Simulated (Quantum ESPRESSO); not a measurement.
A self-consistent single point of In (I4/mmm, 1 atom in the cell) with Quantum ESPRESSO.

Method of the run: PBE, PSlibrary PAW (PBE) pseudopotentials (plane waves; Quantum ESPRESSO).

```
CELL_PARAMETERS angstrom
     -1.62987     1.62987     2.48243
      1.62987    -1.62987     2.48243
      1.62987     1.62987    -2.48243
ATOMIC_POSITIONS crystal
  In 0.00000 0.00000 0.00000
```

Reference input (self-consistent single point, DFT, PBE, plane waves, PSlibrary PAW (PBE) pseudopotentials): ecutwfc = 50 Ry; ecutrho = 300 Ry; occupations = smearing; smearing = fermi-dirac; degauss = 0.0073499 Ry; potentials = {In: In.pbe-dn-kjpaw_psl.1.0.0.UPF}; K_POINTS = automatic 10 10 10 0 0 0; conv_thr = 1e-10 Ry; mixing_beta = 0.4. This run's input differs from it in these lines:

```diff
@@ -17,3 +17,3 @@
     smearing = 'fermi-dirac'
-    degauss = 0.0073499
+    degauss = 0.02205
 /
@@ -28,3 +28,3 @@
 K_POINTS automatic
-10 10 10  0 0 0
+9 9 9  0 0 0
 CELL_PARAMETERS bohr
```

Log, with long lists cut:

```
     Self-consistent Calculation

     iteration #  1     ecut=    50.00 Ry     beta= 0.40

---- Real-time Memory Report at c_bands before calling an iterative solver
            90 MiB given to the printing process from OS
            31 MiB allocation reported by mallinfo(arena+hblkhd)
------------------

     Threshold (ethr) on eigenvalues was too large:
     Diagonalizing with lowered threshold

---- Real-time Memory Report at c_bands before calling an iterative solver
           105 MiB given to the printing process from OS
            35 MiB allocation reported by mallinfo(arena+hblkhd)
------------------

   [... lines left out ...]

---- Real-time Memory Report at c_bands before calling an iterative solver
           109 MiB given to the printing process from OS
            38 MiB allocation reported by mallinfo(arena+hblkhd)
------------------

     total energy              =    -410.77017398 Ry
     estimated scf accuracy    <          2.5E-09 Ry

     iteration #  8     ecut=    50.00 Ry     beta= 0.40

---- Real-time Memory Report at c_bands before calling an iterative solver
           109 MiB given to the printing process from OS
            38 MiB allocation reported by mallinfo(arena+hblkhd)
------------------
     End of self-consistent calculation

     the Fermi energy is    10.2480 ev

!    total energy              =    -410.77017398 Ry
     estimated scf accuracy    <          3.1E-12 Ry
     smearing contrib. (-TS)   =      -0.01082536 Ry
     internal energy E=F+TS    =    -410.75934862 Ry

      -> PAW hartree energy AE =      97.34626000 Ry
      -> PAW hartree energy PS =     -96.95004961 Ry
      -> PAW xc energy AE      =    -318.75504001 Ry
      -> PAW xc energy PS      =      45.72501322 Ry
      -> total E_H with PAW    =      30.08082265 Ry
      -> total E_XC with PAW   =    -319.24755611 Ry

     convergence has been achieved in   8 iterations

     Forces acting on atoms (cartesian axes, Ry/au):

     atom    1 type  1   force =     0.00000000    0.00000000    0.00000000

     Total force =     0.000000     Total SCF correction =     0.000000

          total   stress  (Ry/bohr**3)                   (kbar)     P=        4.77
   0.00003069   0.00000000   0.00000000            4.52        0.00        0.00
  -0.00000000   0.00003069  -0.00000000           -0.00        4.52       -0.00
   0.00000000  -0.00000000   0.00003584            0.00       -0.00        5.27

   JOB DONE.
```

The run converged in 8 iterations. Against the reference run the free energy falls by 52.7 meV/atom and the pressure goes from -0.01 to 0.48 GPa.

The starting cell has typed, rounded lattice constants, without a prior relaxation at this level. Its lattice was rescaled by up to half a per cent.
